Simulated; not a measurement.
A user runs the unnamed code on a (001) slab of Ni (cut from a parent of space group no. 225; 4 atoms in the cell) and asks whether the run is sound. The aim is a self-consistent single point with DFT, PBE, plane waves, default PAW files.

Cell that was meant: a = 2.4819 Å, b = 3.5099 Å, c = 21.2127 Å, α = 90.00°, β = 90.00°, γ = 135.00°.

Part of the input:

Input for the unnamed code:
```yaml
    - [-2.481875, 2.481875, 0.000000]
    - [0.000000, 0.000000, 21.212700]
  atoms:
    - { symbol: Ni, position: [0.000000, 0.000000, 0.459041] }
    - { symbol: Ni, position: [1.000000, 0.500000, 0.377133] }
    - { symbol: Ni, position: [0.000000, 0.000000, 0.622867] }
    - { symbol: Ni, position: [1.000000, 0.500000, 0.540954] }
basis:
  ecutwfc: 420.0
kpoints:
[...]
  xc: pbe
  pseudopotentials:
    kind: paw
scf:
  occupations:
    method: gaussian
    width: 0.1
```

The program printed (abridged):

```
   [... lines left out ...]
Symmetry: 16 space group operations
Space group: P4/nmm (ITA 129), of the structure as read, at distance tolerance 5.1e-5 Å
k-points: 15 of 81
Initial density: superposition of atomic densities (neutral atoms: chi_scale 0, normalization atom), corrected by the library's trained network
Initial wavefunctions: pseudopotential atomic-orbital guess
Eigensolver: davidson
Functional: x = pbe(κ = 0.804, μ = 0.2195149727645171), c = pbe(β = 0.06672455060314922)
SCF iter   1: F=—  HF=-23356.932222 eV  |F-HF|=—  |Δ(HF+E_count)|=         —  Δρ=8.73e-3  dr2=8.06e-2  ethr=1.77e-3  ⟨swp⟩=8.6  Hψ=2979  notcnv=0  defer=2
all-band conjugate gradients solve this SCF's bands
preconditioner: auto → LDOS
SCF iter   2: F=—  HF=-23356.935702 eV  |F-HF|=—  |Δ(HF+E_count)|=   3.48e-3  Δρ=8.90e-3  dr2=6.41e-2  ethr=1.12e-4  ⟨swp⟩=2.6  Hψ=1133  notcnv=0  defer=28
   [... lines left out ...]
SCF iter   9: F=—  HF=-23356.929625 eV  |F-HF|=—  |Δ(HF+E_count)|=   7.55e-6  Δρ=2.89e-5  dr2=8.21e-7  ethr=1.23e-8  ⟨swp⟩=1.5  Hψ=709  notcnv=0  defer=27
SCF iter  10: F=—  HF=-23356.929626 eV  |F-HF|=—  |Δ(HF+E_count)|=   5.53e-7  Δρ=1.16e-5  dr2=1.45e-7  ethr=1.14e-9  ⟨swp⟩=2.1  Hψ=928  notcnv=0  defer=27
SCF iter  11: F=-23356.929626 eV  HF=-23356.929626 eV  |F-HF|=1.13e-8  |Δ(HF+E_count)|=   3.60e-8  Δρ=1.27e-6  dr2=3.62e-9  ethr=1.39e-10  ⟨swp⟩=12.0  Hψ=3110  notcnv=0
SCF 1 converged in 11 iterations: F = -23356.929626 eV  dr2 = 3.62e-9
Free energy (F): -23356.929626 eV
Internal energy: -23356.850125 eV  (E = F + TS)
E sigma→0 (E₀):  -23356.889875 eV
Entropy (-TS):   -0.079501 eV (-19.875 meV/atom)
Fermi energy:    2.767924 eV
--- Forces (eV/Å), atoms counted from 1 ---
  atom   1  Ni     0.00000000     0.00000000    -0.30832484
  atom   2  Ni     0.00000000     0.00000000     0.21001677
  atom   3  Ni     0.00000000     0.00000000    -0.21001677
  atom   4  Ni     0.00000000     0.00000000     0.30832484
--- Stress (GPa, compression-positive) ---
       -2.317287       0.000000       0.000000
        0.000000      -2.317287       0.000000
        0.000000       0.000000      -0.685757
  P = ⅓ Tr σ = -1.7734 GPa (-17.734 kbar)
  The stress holds the Pulay correction. Without it, at fixed plane waves, as pw.x and ABINIT print it: P = -1.7923 GPa
```

**Question.** Can these results be used? Check the input.

**Answer.** The run is not sound. The fault is no spin polarisation for a cell with magnetic atoms. A run without spin cannot form moments, so any exchange energy of the magnetic state is missed. To fix it, switch spin polarisation on and give starting moments. The run converged in 11 iterations without an error; against the sound input the free energy goes up by 57.8 meV/atom, the largest force goes from 0.410 to 0.308 eV/Å and the net moment of 0.64 μB/atom is absent without spin.

An input that runs soundly differs in these lines (not the only fix; some lines may just follow from the change or write a value another way):
```diff
-    - { symbol: Ni, position: [0.000000, 0.000000, 0.459041] }
-    - { symbol: Ni, position: [1.000000, 0.500000, 0.377133] }
-    - { symbol: Ni, position: [0.000000, 0.000000, 0.622867] }
-    - { symbol: Ni, position: [1.000000, 0.500000, 0.540954] }
+    - { symbol: Ni, position: [0.000000, 0.000000, 0.459041], spin: 2.0 }
+    - { symbol: Ni, position: [1.000000, 0.500000, 0.377133], spin: 2.0 }
+    - { symbol: Ni, position: [0.000000, 0.000000, 0.622867], spin: 2.0 }
+    - { symbol: Ni, position: [1.000000, 0.500000, 0.540954], spin: 2.0 }
+magnetization:
+  spin_polarized: true
```

With that input, the run converged in 15 iterations: free energy E − TS (on the zero of these files) -23357.1609 eV; Fermi level (on the code's own zero) 2.87 eV; pressure averaged over the cell with its vacuum -1.43 GPa; largest force (vector length) 0.410 eV/Å; size of the cell's spin moment 2.55 μB (DFT, PBE, plane waves, default PAW files).

On the sound input: the starting cell comes from a database of computed structures (which also holds hypothetical and non-ambient phases and stackings), without a prior relaxation at this level. The slab is cut from that crystal, and its faces are unrelaxed. Its lattice was rescaled in the plane by a random factor within 2.5 % of one. The magnetic order is the one reached from the typed start; others were not searched systematically.

These are the values that this program gave, and no reference: magnetic slabs can end in a higher state.
